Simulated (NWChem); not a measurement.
System: C2H5FSi; SMILES C=C(F)[SiH3]

All runs: NWChem. Pople sets run with spherical d functions. Medium grid unless said otherwise, to which SCAN and Minnesota functionals are sensitive. All runs use the structure optimised with PBE-D3(BJ)/def2-SVP. Hybrids' shares of exact exchange are those that their runs print; pure functionals count as 0. The functionals differ in more than this share.

```csv
row,share of exact exchange,orbital gap (eV)
PBE/6-31G*,0.00,5.16
N12/6-31G*,0.00,5.19
B3LYP/6-31G*,0.20,6.95
r2SCAN0/6-31G*,0.25,7.68
PW6B95/6-31G*,0.28,7.57
MPW1K/6-31G*,0.43,9.00
MN15/6-31G*,0.44,8.71
M06-2X/6-31G*,0.54,9.61
Hartree-Fock/6-31G*,1.00,withheld
```

Question: Fit a straight line of the last column on the one before it, predict the withheld value, and compare with the run.

Answer: 
1. Means of the 8 shown rows: x = 0.268, y = 7.484. Slope Σ(x − x̄)(y − ȳ)/Σ(x − x̄)² = 2.306/0.2786 = 8.279; intercept 5.269.
2. The shown rows scatter about the line by 0.167 (root mean square); the largest residual is +0.34, at r2SCAN0/6-31G*.
3. At x = 1.00 (Hartree-Fock/6-31G*; beyond the shown range) the line gives 13.55.
4. The run gives 13.94, +0.39 from the line, 2.3 times the scatter.
